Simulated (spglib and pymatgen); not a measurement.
## Cs in P6₃/mmc

Space group P6₃/mmc (No. 194); a = 5.566 Å, b = 5.566 Å, c = 18.522 Å, α = 90.00°, β = 90.00°, γ = 120.00°

```tsv
atom	site	symmetry	x	y	z
Cs	2a	-3m.	0.0000	0.0000	0.0000
Cs	2c	-6m2	0.3333	0.6667	0.2500
```

**Question.** List all atoms of the conventional cell.

**Answer.** 4 atoms, in fractional coordinates:

```
atom       x       y       z
----  ------  ------  ------
Cs    0.0000  0.0000  0.0000
Cs    0.0000  0.0000  0.5000
Cs    0.3333  0.6667  0.2500
Cs    0.6667  0.3333  0.7500
```

The structure is the DFT-relaxed one (GGA, GGA+U or r2SCAN) of Materials Project entry mp-639727. Worked out with spglib and pymatgen to 0.01 Å.
